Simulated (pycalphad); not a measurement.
Effect of Cu content in Zn-Cu

Computed with pycalphad from the COST 507 light-alloy database (1999), at 1 atm. No gas phase is included, though pure Zn would boil below 970 °C. These are 1990s assessments: newer ones move some temperatures and phases. Phase fractions are per mole of atoms.

```
alloy             liquidus (°C)  first solid  solidus (°C)  phases at 457 °C
----------------  -------------  -----------  ------------  ----------------
Zn-18.6Cu (at.%)            687          bcc           560          hcp 1.00
Zn-37.2Cu (at.%)            829   CUZN_GAMMA           808   CUZN_GAMMA 1.00
Zn-74.4Cu (at.%)            970          fcc           943          fcc 1.00
```

Database names, with the compositions (at.%) that they take in these runs: CUZN_GAMMA: Zn 62 Cu 37. In Cu-Zn the hcp model also describes the ε phase near CuZn₄.
